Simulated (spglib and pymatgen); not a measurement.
Li7Si2 in Pbam

```cif
data_Li28Si8
_chemical_formula_sum 'Li28 Si8'
_space_group_name_H-M_alt 'Pbam'
_space_group_IT_number 55
_space_group_name_Hall '-P 2 2ab'
_cell_length_a 8.00545
_cell_length_b 14.84650
_cell_length_c 4.46093
_cell_angle_alpha 90.000
_cell_angle_beta 90.000
_cell_angle_gamma 90.000
loop_
_atom_site_label
_atom_site_type_symbol
_atom_site_symmetry_multiplicity
_atom_site_Wyckoff_symbol
_atom_site_fract_x
_atom_site_fract_y
_atom_site_fract_z
_atom_site_occupancy
Li1 Li 2 a 0.00000 0.00000 0.00000 1
Li2 Li 2 d 0.00000 0.50000 0.50000 1
Li3 Li 4 h 0.12010 0.35610 0.50000 1
Li4 Li 4 h 0.23390 0.10170 0.50000 1
Li5 Li 4 h 0.41420 0.25750 0.50000 1
Li6 Li 4 g 0.17470 0.48660 0.00000 1
Li7 Li 4 g 0.11500 0.18900 0.00000 1
Li8 Li 4 g 0.29690 0.33470 0.00000 1
Si1 Si 4 h 0.39950 0.43570 0.50000 1
Si2 Si 4 g 0.44100 0.15350 0.00000 1
```

Task: What layers does a cut along (001) meet, and what is the surface unit cell?

Result: Surface mesh 8.005 Å × 14.846 Å, angle 90.0°, area 118.85 Å². The stacking repeats (up to a lateral shift) every 4.461 Å. Layers (atoms within 0.1 Å grouped), per mesh:

```csv
layer,height (Å),atoms,gap to next (Å)
1,0.00,Li14 Si4,2.23
2,2.23,Li14 Si4,2.23
```

The structure is the DFT-relaxed one (GGA, GGA+U or r2SCAN) of Materials Project entry mp-27930. Analysis: spglib and pymatgen, 0.01 Å.
